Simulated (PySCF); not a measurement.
Gas-phase reaction: 3 GeH2Cl2 ⇌ 2 GeH3Cl + GeCl2 + Cl2

Computed with PySCF and rigid-rotor harmonic-oscillator thermochemistry at 1 bar. † marks an energy on the PBE0/def2-TZVP geometry and frequencies; other levels use their own. MP2 and CCSD(T) freeze the core. 6-31G* has spherical d functions here. All species are closed-shell singlets. B3LYP is the form with VWN-RPA correlation. Ge: all electrons, no relativistic terms. MP2 isn't extrapolated to the basis-set limit. CCSD(T) isn't extrapolated to the basis-set limit.

| level | ΔH°(298 K), kJ |
|---|---|
| B3LYP/6-31G* | ? |
| BLYP/def2-TZVP† | ? |
| CCSD(T)/def2-SVP† | 375 |
| HF/6-31G* | ? |
| MP2/def2-SVP† | ? |
| PBE/def2-TZVP† | 315 |
| PBE0/def2-SVP† | 371 |
| LDA/def2-TZVP† | 351 |

Problem. What belongs in the gaps?

Solution. 
- B3LYP/6-31G*, ΔH°(298 K), kJ: 319
- BLYP/def2-TZVP†, ΔH°(298 K), kJ: 277
- HF/6-31G*, ΔH°(298 K), kJ: 381
- MP2/def2-SVP†, ΔH°(298 K), kJ: 409
